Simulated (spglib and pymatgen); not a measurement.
Space group R-3m, hexagonal axes (No. 166); a = b = 3.607 Å, c = 25.764 Å, α = β = 90.00°, γ = 120.00°

```json
[
 {"atom": "Tb", "site": "3a", "symmetry": "-3m", "x": "0.0000", "y": "0.0000", "z": "0.0000"},
 {"atom": "Tb", "site": "6c", "symmetry": "3m", "x": "0.0000", "y": "0.0000", "z": "0.2218"}
]
```

**Question.** Which lines does a powder of this crystal give with Cu Kα radiation (λ = 1.54184 Å)?

**Answer.** Simulated powder pattern, Cu Kα, λ = 1.54184 Å (kinematic, ideal powder, no thermal factors, no anomalous dispersion; the 30 strongest lines at most, above 1 %, up to 2θ = 90°):

| 2θ (°) | d (Å) | I/Imax (%) | hkl |
|---|---|---|---|
| 28.79 | 3.101 | 37 | (1 0 -1 1) |
| 29.42 | 3.036 | 15 | (0 1 -1 2) |
| 31.24 | 2.863 | 50 | (0009) |
| 31.84 | 2.811 | 100 | (1 0 -1 4) |
| 33.55 | 2.671 | 89 | (0 1 -1 5) |
| 37.77 | 2.382 | 8.0 | (1 0 -1 7) |
| 40.22 | 2.242 | 14 | (0 1 -1 8) |
| 45.64 | 1.988 | 11 | (1 0 -1 10) |
| 48.58 | 1.874 | 3.6 | (0 1 -1 11) |
| 50.61 | 1.804 | 39 | (1 1 -2 0) |
| 54.86 | 1.673 | 21 | (1 0 -1 13) |
| 58.18 | 1.586 | 19 | (0 1 -1 14) |
| 59.27 | 1.559 | 4.9 | (0 2 -2 1) |
| 59.63 | 1.551 | 2.0 | (2 0 -2 2) |
| 60.69 | 1.526 | 45 | (1 1 -2 9) |
| 61.04 | 1.518 | 16 | (0 2 -2 4) |
| 62.09 | 1.495 | 15 | (2 0 -2 5) |
| 65.18 | 1.431 | 7.7 | (0 0 0 18)+(1 0 -1 16) |
| 66.54 | 1.405 | 3.2 | (2 0 -2 8) |
| 68.86 | 1.364 | 2.7 | (0 1 -1 17) |
| 70.51 | 1.336 | 3.1 | (0 2 -2 10) |
| 76.60 | 1.244 | 2.6 | (1 0 -1 19)+(1 1 -2 15) |
| 77.87 | 1.227 | 7.6 | (0 2 -2 13) |
| 80.69 | 1.191 | 7.4 | (2 0 -2 14) |
| 81.63 | 1.179 | 4.0 | (2 1 -3 1) |
| 83.18 | 1.161 | 13 | (2 1 -3 4) |
| 84.11 | 1.151 | 13 | (1 2 -3 5) |
| 86.88 | 1.121 | 18 | (1 1 -2 18)+(0 2 -2 16) |
| 88.12 | 1.109 | 3.2 | (1 2 -3 8) |
| 89.34 | 1.097 | 5.4 | (1 0 -1 22) |

Coordinates from mp-11698 of the Materials Project (computed, not measured). Worked out with spglib and pymatgen to 0.01 Å.
